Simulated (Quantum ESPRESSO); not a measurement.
# Rb₂LiBiBr₆ (changed cell): field gradients at the nuclei

```
CELL_PARAMETERS angstrom
      0.00000     5.67413     5.50559
      5.67413     0.00000     5.50559
      5.67413     5.67413     0.00000
ATOMIC_POSITIONS crystal
  Rb 0.75000 0.75000 0.75000
  Rb 0.25000 0.25000 0.25000
  Li 0.50000 0.50000 0.50000
  Bi 0.00000 0.00000 0.00000
  Br 0.74700 0.25300 0.25300
  Br 0.25300 0.74700 0.74700
  Br 0.25300 0.74700 0.25300
  Br 0.74700 0.25300 0.74700
  Br 0.25916 0.25916 0.74084
  Br 0.74084 0.74084 0.25916
```
The cell was made here from a computed Materials Project entry: strained by -2 % along the cube axis and by +1 % across it, atoms relaxed (PBE without dispersion, pw.x of a modified build of Quantum ESPRESSO, symmetry kept). The parent is Rb2LiBiBr6 in Fm-3m; whether this form has been observed was not checked. Stability against distortions was not tested.

Convention: |Vzz| is the largest principal value, η_Q = (Vxx − Vyy)/Vzz, |C_Q| = |eQVzz/h|. Cores are frozen. Against all-electron runs on small test molecules, this scheme's |Vzz| missed by −5 % on Br. Bi had no test against all-electron runs. Spin–orbit coupling is left out, a limit on Bi. Static lattice: thermal averaging is not included.

Quadrupole moments taken as inputs (sizes, barn, from the tables of PySCF and pymatgen): ⁸⁵Rb 0.276, ⁷Li 0.0401, ²⁰⁹Bi 0.516, ⁷⁹Br 0.313.

Question: What do the calculations give at each independent site (field gradients by the PAW reconstruction of the field gradient on a scalar-relativistic PBE ground state (Quantum ESPRESSO, JTH datasets), 20 Ha, k-mesh 4×4×4 through Γ)?

Answer: 
```json
[
 {"site": "Rb (atoms 1, 2)", "site symmetry": "-4m2", "Vzz (a.u.)": "under 0.02", "η_Q": "–", "∣C_Q∣ (MHz)": "under 1.3 (⁸⁵Rb)"},
 {"site": "Li (atom 3)", "site symmetry": "4/mmm", "Vzz (a.u.)": "under 0.02", "η_Q": "–", "∣C_Q∣ (MHz)": "under 0.19 (⁷Li)"},
 {"site": "Bi (atom 4)", "site symmetry": "4/mmm", "Vzz (a.u.)": "0.095", "η_Q": "0.00", "∣C_Q∣ (MHz)": "11.5 (²⁰⁹Bi)"},
 {"site": "Br1 (atoms 5, 6, 7, 8)", "site symmetry": "m2m", "Vzz (a.u.)": "2.402", "η_Q": "0.04", "∣C_Q∣ (MHz)": "177 (⁷⁹Br)"},
 {"site": "Br2 (atoms 9, 10)", "site symmetry": "4mm", "Vzz (a.u.)": "2.456", "η_Q": "0.00", "∣C_Q∣ (MHz)": "181 (⁷⁹Br)"}
]
```
